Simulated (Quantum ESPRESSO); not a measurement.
## Moments of Al3Fe5 from a parallel start

Wanted: the size of the moments of Al3Fe5 in the parallel state.

Program: Quantum ESPRESSO 7.5. Level of theory: PBE; plane waves with GBRV 1.5 PBE potentials, no spin-orbit coupling. Results are calculated unless marked as measured.

## (1) Set-up

The structure is orthorhombic, space group Pmm2 (No. 25). The conventional cell has a = 2.916 Å, b = 5.832 Å, c = 5.832 Å, α = 90.00°, β = 90.00°, γ = 90.00°. Nearest to Al lie 2 Al at 2.53 Å and 6 Fe at 2.53 Å. Al has 4 Al at 2.53 Å and 4 Fe at 2.53 Å nearest. Nearest to Fe lie 2 Al at 2.53 Å and 6 Fe at 2.53 Å. Nearest to Fe lie 4 Fe at 2.53 Å and 4 Al at 2.53 Å. Fe has 4 Fe at 2.53 Å and 4 Al at 2.53 Å nearest. Nearest to Fe lie 4 Fe at 2.53 Å and 4 Al at 2.53 Å. Farther neighbours are not listed.

The cell was typed by rule, not taken from a database of measured structures.

## (2) Run 1, typed as ferro +++++

The signs are those of the starting moments on the seeded atoms, the atoms that are given a moment.

Contents of pw.in:

```
&CONTROL
  calculation = 'scf'
  prefix = 'pwscf'
  outdir = './tmp'
  pseudo_dir = './pseudo'
  disk_io = 'nowf'
/
&SYSTEM
  ibrav = 0
  celldm(1) = 8
  nat = 8
  ntyp = 2
  ecutwfc = 40
  ecutrho = 280
  nbnd = 64
  occupations = 'smearing'
  smearing = 'fd'
  degauss = 0.00367493
  nspin = 2
  starting_magnetization(1) = 0
  starting_magnetization(2) = 0.1562
/
&ELECTRONS
  conv_thr = 1.6d-08
  electron_maxstep = 150
  mixing_beta = 0.3
/
ATOMIC_SPECIES
Al     26.9815 al_pbe_v1.uspp.F.UPF
Fe     55.8450 fe_pbe_v1.5.uspp.F.UPF
CELL_PARAMETERS alat
   1.3777284527350    0.0000000000000    0.0000000000000
   0.0000000000000    1.3777284527350    0.0000000000000
   0.0000000000000    0.0000000000000    0.6888642263675
ATOMIC_POSITIONS crystal
Al      0.0000000000    0.0000000000    0.0000000000
Al      0.2500000000    0.2500000000    0.5000000000
Fe      0.0000000000    0.5000000000    0.0000000000
Fe      0.2500000000    0.7500000000    0.5000000000
Al      0.5000000000    0.0000000000    0.0000000000
Fe      0.7500000000    0.2500000000    0.5000000000
Fe      0.5000000000    0.5000000000    0.0000000000
Fe      0.7500000000    0.7500000000    0.5000000000
K_POINTS automatic
6 6 11 0 0 0
```

Run with:

```
> OMP_NUM_THREADS=1 mpirun -n 4 pw.x -nk 4 -in pw.in > pw.out
```

The program printed:

```text
Program PWSCF v.7.5 starts

     Message from routine setup:
     using ibrav=0 with symmetry is DISCOURAGED, use correct ibrav instead

     K-points division:     npool     =       4
     Subspace diagonalization in iterative solution of the eigenvalue problem:

     G-vector sticks info
     --------------------
     sticks:   dense  smooth     PW     G-vecs:    dense   smooth      PW
     Sum        2709    1549    481                53017    22859    3845

     Using Slab Decomposition

     bravais-lattice index     =            0
     lattice parameter (alat)  =       8.0000  a.u.
     unit-cell volume          =     669.4696 (a.u.)^3
     number of atoms/cell      =            8
     number of atomic types    =            2
     number of electrons       =        89.00
     number of Kohn-Sham states=           64
     kinetic-energy cutoff     =      40.0000  Ry
     charge density cutoff     =     280.0000  Ry
     scf convergence threshold =      1.6E-08
     mixing beta               =       0.3000
     number of iterations used =            8  plain     mixing
     Exchange-correlation=  SLA  PW   PBX  PBC
                           (   1   4   3   4   0   0   0)

     celldm(1)=   8.000000  celldm(2)=   0.000000  celldm(3)=   0.000000
     celldm(4)=   0.000000  celldm(5)=   0.000000  celldm(6)=   0.000000

     crystal axes: (cart. coord. in units of alat)
               a(1) = (   1.377728   0.000000   0.000000 )
               a(2) = (   0.000000   1.377728   0.000000 )
               a(3) = (   0.000000   0.000000   0.688864 )

     reciprocal axes: (cart. coord. in units 2 pi/alat)
               b(1) = (  0.725832  0.000000  0.000000 )
               b(2) = (  0.000000  0.725832  0.000000 )
               b(3) = (  0.000000  0.000000  1.451665 )

     PseudoPot. # 1 for Al read from file:
     al_pbe_v1.uspp.F.UPF
     Pseudo is Ultrasoft + core correction, Zval =  3.0
     Generated by new atomic code, or converted to UPF format
     Using radial grid of  893 points,  3 beta functions with:
                l(1) =   0
                l(2) =   1
                l(3) =   2
     Q(r) pseudized with  8 coefficients,  rinner =    0.900   0.900   0.900
                                                       0.900   0.900

     PseudoPot. # 2 for Fe read from file:
     fe_pbe_v1.5.uspp.F.UPF
     Pseudo is Ultrasoft + core correction, Zval = 16.0
     Generated by new atomic code, or converted to UPF format
     Using radial grid of  861 points,  6 beta functions with:
                l(1) =   0
                l(2) =   0
                l(3) =   1
                l(4) =   1
                l(5) =   2
                l(6) =   2
     Q(r) pseudized with  8 coefficients,  rinner =    1.000   1.000   1.000
                                                       1.000   1.000

     atomic species   valence    mass     pseudopotential
     Al                3.00    26.98150     Al( 1.00)
     Fe               16.00    55.84500     Fe( 1.00)

     Starting magnetic structure
     atomic species   magnetization
     Al              0.000
     Fe              0.156

      4 Sym. Ops. (no inversion) found ( 2 have fractional translation)

   Cartesian axes

     site n.     atom                  positions (alat units)
         1        Al     tau(   1) = (   0.0000000   0.0000000   0.0000000  )
         2        Al     tau(   2) = (   0.3444321   0.3444321   0.3444321  )
         3        Fe     tau(   3) = (   0.0000000   0.6888642   0.0000000  )
         4        Fe     tau(   4) = (   0.3444321   1.0332963   0.3444321  )
         5        Al     tau(   5) = (   0.6888642   0.0000000   0.0000000  )
         6        Fe     tau(   6) = (   1.0332963   0.3444321   0.3444321  )
         7        Fe     tau(   7) = (   0.6888642   0.6888642   0.0000000  )
         8        Fe     tau(   8) = (   1.0332963   1.0332963   0.3444321  )

     number of k points=    96  Fermi-Dirac smearing, width (Ry)=  0.0037
                       cart. coord. in units 2pi/alat
        k(    1) = (   0.0000000   0.0000000   0.0000000), wk =   0.0025253
        k(    2) = (   0.0000000   0.0000000   0.1319695), wk =   0.0050505
        k(    3) = (   0.0000000   0.0000000   0.2639391), wk =   0.0050505
        k(    4) = (   0.0000000   0.0000000   0.3959086), wk =   0.0050505
        k(    5) = (   0.0000000   0.0000000   0.5278781), wk =   0.0050505
        [... 91 further k-points ...]

     Dense  grid:    53017 G-vectors     FFT dimensions: (  60,  60,  30)

     Smooth grid:    22859 G-vectors     FFT dimensions: (  48,  45,  24)

     Check: negative core charge=   -0.000038
     Generating pointlists ...
     new r_m :   0.2461 (alat units)  1.9687 (a.u.) for type    1
     new r_m :   0.2461 (alat units)  1.9687 (a.u.) for type    2

     Initial potential from superposition of free atoms

     starting charge      83.9926, renormalised to      89.0000
     Starting wfcs are   77 randomized atomic wfcs

     Self-consistent Calculation

     iteration #  1     ecut=    40.00 Ry     beta= 0.30
     Davidson diagonalization with overlap
     ethr =  1.00E-02,  avg # of iterations =  4.4

     total energy              =   -1266.80150096 Ry
     estimated scf accuracy    <      16.79027330 Ry

     total magnetization       =     7.19 Bohr mag/cell
     absolute magnetization    =     7.74 Bohr mag/cell

     iteration #  2     ecut=    40.00 Ry     beta= 0.30
     Davidson diagonalization with overlap
     ethr =  1.00E-02,  avg # of iterations =  2.2

     total energy              =   -1269.42363907 Ry
     estimated scf accuracy    <      20.28710174 Ry

     total magnetization       =     6.75 Bohr mag/cell
     absolute magnetization    =     7.49 Bohr mag/cell

     iteration #  3     ecut=    40.00 Ry     beta= 0.30
     Davidson diagonalization with overlap
     ethr =  1.00E-02,  avg # of iterations =  1.3

     total energy              =   -1271.30703028 Ry
     estimated scf accuracy    <      11.62827590 Ry

     total magnetization       =     7.56 Bohr mag/cell
     absolute magnetization    =     8.30 Bohr mag/cell

     [... further iterations left out ...]

     iteration # 19     ecut=    40.00 Ry     beta= 0.30
     Davidson diagonalization with overlap
     ethr =  1.20E-09,  avg # of iterations =  1.4

     total energy              =   -1271.92474863 Ry
     estimated scf accuracy    <       0.00000012 Ry

     total magnetization       =    10.52 Bohr mag/cell
     absolute magnetization    =    11.85 Bohr mag/cell

     iteration # 20     ecut=    40.00 Ry     beta= 0.30
     Davidson diagonalization with overlap
     ethr =  1.37E-10,  avg # of iterations =  2.0

     total energy              =   -1271.92474870 Ry
     estimated scf accuracy    <       0.00000008 Ry

     total magnetization       =    10.52 Bohr mag/cell
     absolute magnetization    =    11.85 Bohr mag/cell

     iteration # 21     ecut=    40.00 Ry     beta= 0.30
     Davidson diagonalization with overlap
     ethr =  8.90E-11,  avg # of iterations =  2.0

     total energy              =   -1271.92474873 Ry
     estimated scf accuracy    <       0.00000003 Ry

     total magnetization       =    10.52 Bohr mag/cell
     absolute magnetization    =    11.85 Bohr mag/cell

     iteration # 22     ecut=    40.00 Ry     beta= 0.30
     Davidson diagonalization with overlap
     ethr =  2.94E-11,  avg # of iterations =  1.2

     Magnetic moment per site  (integrated on atomic sphere of radius R)
     atom   1 (R=0.246)  charge=  1.3504  magn= -0.0719
     atom   2 (R=0.246)  charge=  1.3696  magn= -0.0667
     atom   3 (R=0.246)  charge= 14.4950  magn=  2.4165
     atom   4 (R=0.246)  charge= 14.5561  magn=  1.9053
     atom   5 (R=0.246)  charge=  1.3504  magn= -0.0719
     atom   6 (R=0.246)  charge= 14.5327  magn=  2.2129
     atom   7 (R=0.246)  charge= 14.4950  magn=  2.4165
     atom   8 (R=0.246)  charge= 14.5319  magn=  2.1312

     End of self-consistent calculation

     Number of k-points >= 100: set verbosity='high' to print the bands.

     the Fermi energy is    14.3943 ev

!    total energy              =   -1271.92474874 Ry
     estimated scf accuracy    <          9.3E-09 Ry
     smearing contrib. (-TS)   =      -0.00395781 Ry
     internal energy E=F+TS    =   -1271.92079093 Ry

     The total energy is F=E-TS. E is the sum of the following terms:
     one-electron contribution =    -895.04220800 Ry
     hartree contribution      =     491.04117668 Ry
     xc contribution           =    -159.29928008 Ry
     ewald contribution        =    -708.62047952 Ry

     total magnetization       =    10.52 Bohr mag/cell
     absolute magnetization    =    11.86 Bohr mag/cell

     convergence has been achieved in  22 iterations

=------------------------------------------------------------------------------=
   JOB DONE.
=------------------------------------------------------------------------------=
```

The job ended after 11 min (4 MPI ranks of Intel Xeon at 2.50GHz (Skylake/Cascade Lake), shared host; peak memory 0.98 GiB).

Spin moment in the atom's sphere by atom:

```tsv
atom	spin moment in the atom's sphere (μB)
Al1	-0.07
Al2	-0.07
Fe3	2.42
Fe4	1.91
Al5	-0.07
Fe6	2.21
Fe7	2.42
Fe8	2.13
```

Read from the output:

```
smearing term TS       : 0.05385 eV
magnetization          : 10.52 μB
absolute magnetization : 11.86 μB
final state            : ferromagnetic
```

Spin density in the ab plane at fractional z = 0.000, with atoms of Al and Fe within 0.2 Å of it.

Ten even steps from '_' (-0.1 e/Å³) to '@' (5.0 e/Å³), each cell a mean:
```
________________________________
________________________________
________________________________
________________________________
________________________________
________________________________
==..__________::==..__________::
@@==________..##@@--________..##
**::__________==##::________..==
..____________....____________..
________________________________
________________________________
________________________________
________________________________
________________________________
________________________________
```
Columns run along a (5.8 Å), rows up along b (5.8 Å). Atoms in or near the plane, at fractional coordinates: Al at (0.00, 0.00), Fe at (0.00, 0.50), Al at (0.50, 0.00), Fe at (0.50, 0.50).

Valence density in the ab plane at fractional z = 0.000, with atoms of Al and Fe within 0.2 Å of it. It is the smooth field of the valence electrons, not physical close to the nuclei.

Ten steps, logarithmic in the rise over the least value, from '0' (0 e/Å³) to '9' (22 e/Å³), each cell a mean:
```
1011110010011100
0011111000111110
1111111111111111
1111111111111111
1111111111111111
3211111332111113
8621114786211147
9831125998311159
9731115997311159
5421112554111125
2111111121111111
1111111111111111
1111111111111111
0111111101111111
0011110000111100
3001110130011101
```
Columns run along a (5.8 Å), rows up along b (5.8 Å). Atoms in or near the plane, at fractional coordinates: Al at (0.00, 0.00), Fe at (0.00, 0.50), Al at (0.50, 0.00), Fe at (0.50, 0.50).

## (3) Run 2, typed as no spin polarisation

pw.in, as its differences from that of step 2:

```diff
@@ -14,3 +14,3 @@
   ecutrho = 280
-  nbnd = 64
+  nbnd = 57
   occupations = 'smearing'
@@ -18,5 +18,2 @@
   degauss = 0.00367493
-  nspin = 2
-  starting_magnetization(1) = 0
-  starting_magnetization(2) = 0.1562
 /
```

The program printed:

```text
[banner, memory and clock lines left out]
Program PWSCF v.7.5 starts

     Message from routine setup:
     using ibrav=0 with symmetry is DISCOURAGED, use correct ibrav instead

     bravais-lattice index     =            0
     lattice parameter (alat)  =       8.0000  a.u.
     unit-cell volume          =     669.4696 (a.u.)^3
     number of atoms/cell      =            8
     number of atomic types    =            2
     number of electrons       =        89.00
     number of Kohn-Sham states=           57
     kinetic-energy cutoff     =      40.0000  Ry
     charge density cutoff     =     280.0000  Ry
     scf convergence threshold =      1.6E-08
     mixing beta               =       0.3000
     number of iterations used =            8  plain     mixing
     Exchange-correlation=  SLA  PW   PBX  PBC
                           (   1   4   3   4   0   0   0)

     celldm(1)=   8.000000  celldm(2)=   0.000000  celldm(3)=   0.000000
     celldm(4)=   0.000000  celldm(5)=   0.000000  celldm(6)=   0.000000

     crystal axes: (cart. coord. in units of alat)
               a(1) = (   1.377728   0.000000   0.000000 )
               a(2) = (   0.000000   1.377728   0.000000 )
               a(3) = (   0.000000   0.000000   0.688864 )

     reciprocal axes: (cart. coord. in units 2 pi/alat)
               b(1) = (  0.725832  0.000000  0.000000 )
               b(2) = (  0.000000  0.725832  0.000000 )
               b(3) = (  0.000000  0.000000  1.451665 )

     PseudoPot. # 1 for Al read from file:
     al_pbe_v1.uspp.F.UPF
     Pseudo is Ultrasoft + core correction, Zval =  3.0

     PseudoPot. # 2 for Fe read from file:
     fe_pbe_v1.5.uspp.F.UPF
     Pseudo is Ultrasoft + core correction, Zval = 16.0

     atomic species   valence    mass     pseudopotential
     Al                3.00    26.98150     Al( 1.00)
     Fe               16.00    55.84500     Fe( 1.00)

      4 Sym. Ops. (no inversion) found ( 2 have fractional translation)

   Cartesian axes

     site n.     atom                  positions (alat units)
         1        Al     tau(   1) = (   0.0000000   0.0000000   0.0000000  )
         2        Al     tau(   2) = (   0.3444321   0.3444321   0.3444321  )
         3        Fe     tau(   3) = (   0.0000000   0.6888642   0.0000000  )
         4        Fe     tau(   4) = (   0.3444321   1.0332963   0.3444321  )
         5        Al     tau(   5) = (   0.6888642   0.0000000   0.0000000  )
         6        Fe     tau(   6) = (   1.0332963   0.3444321   0.3444321  )
         7        Fe     tau(   7) = (   0.6888642   0.6888642   0.0000000  )
         8        Fe     tau(   8) = (   1.0332963   1.0332963   0.3444321  )

     number of k points=    96  Fermi-Dirac smearing, width (Ry)=  0.0037
                       cart. coord. in units 2pi/alat
        k(    1) = (   0.0000000   0.0000000   0.0000000), wk =   0.0050505
        k(    2) = (   0.0000000   0.0000000   0.1319695), wk =   0.0101010
        k(    3) = (   0.0000000   0.0000000   0.2639391), wk =   0.0101010
        k(    4) = (   0.0000000   0.0000000   0.3959086), wk =   0.0101010
        k(    5) = (   0.0000000   0.0000000   0.5278781), wk =   0.0101010
        [... 91 further k-points ...]

     Dense  grid:    53017 G-vectors     FFT dimensions: (  60,  60,  30)

     Smooth grid:    22859 G-vectors     FFT dimensions: (  48,  45,  24)

     Check: negative core charge=   -0.000038

     Initial potential from superposition of free atoms

     starting charge      83.9926, renormalised to      89.0000
     Starting wfcs are   77 randomized atomic wfcs

     Self-consistent Calculation

     iteration #  1     ecut=    40.00 Ry     beta= 0.30
     Davidson diagonalization with overlap
     ethr =  1.00E-02,  avg # of iterations =  3.1

     total energy              =   -1266.28609195 Ry
     estimated scf accuracy    <      17.93469416 Ry

     iteration #  2     ecut=    40.00 Ry     beta= 0.30
     Davidson diagonalization with overlap
     ethr =  1.00E-02,  avg # of iterations =  3.1

     total energy              =   -1266.39484398 Ry
     estimated scf accuracy    <      44.83619054 Ry

     [... further iterations left out ...]

     iteration # 20     ecut=    40.00 Ry     beta= 0.30
     Davidson diagonalization with overlap
     ethr =  2.33E-10,  avg # of iterations =  2.0

     total energy              =   -1271.78751515 Ry
     estimated scf accuracy    <       0.00000005 Ry

     iteration # 21     ecut=    40.00 Ry     beta= 0.30
     Davidson diagonalization with overlap
     ethr =  5.75E-11,  avg # of iterations =  1.0

     End of self-consistent calculation

     [... lines left out ...]
     the Fermi energy is    14.3342 ev

!    total energy              =   -1271.78751515 Ry
     estimated scf accuracy    <          5.4E-09 Ry
     smearing contrib. (-TS)   =      -0.01006309 Ry
     internal energy E=F+TS    =   -1271.77745207 Ry

     The total energy is F=E-TS. E is the sum of the following terms:
     one-electron contribution =    -895.02775418 Ry
     hartree contribution      =     490.49820039 Ry
     xc contribution           =    -158.62741876 Ry
     ewald contribution        =    -708.62047952 Ry

     convergence has been achieved in  21 iterations
```

Run time: 4.5 min. Hardware: 4 MPI ranks; peak memory 0.68 GiB.

This step gave:

- smearing term TS: 0.1369 eV
- final state: non-magnetic (no spin polarisation)

## (4) Ranking

An order is kept where moments of 0.15 μB or more survive with the typed signs; meshes match where a doubled cell samples the same k points as the first cell.

Orders:

```tsv
start	final state	typed order kept	energy over the lowest (meV a seeded atom)	largest site moment (μB)	net moment (μB a cell of the first run)	mesh matched	CPU time (s)
ferro +++++	ferromagnetic	yes	0	2.417	10.52	yes	2603
no spin polarisation	non-magnetic	-	373.4	0	0	yes	1076
```

## (5) Summary of results

- state found: ferromagnetic (from ferro +++++)
- largest site moment: 2.42 μB
- state without moments: 373 meV a seeded atom higher

What this shows: No opposed start was run, so this says nothing of the order that the crystal takes. The cell was built by rule and the atoms were not relaxed, which can move these energies.

[Logs and program files are shortened in this print: banners, set-up blocks, solver, clock and traceback lines can be left out without a mark of their own.]

[Logs are printed without paths, hosts, clocks, repeated set-up lines and the standing remarks that a program may print on its own settings, such as how far it seeks lower states.]

[Hosts, paths, dates, database ids (printed as entryN), source tags and the programs' standing remarks are cut or masked in the printed files.]

[Where a cell is said to come from a database of computed structures, the database is the Materials Project.]
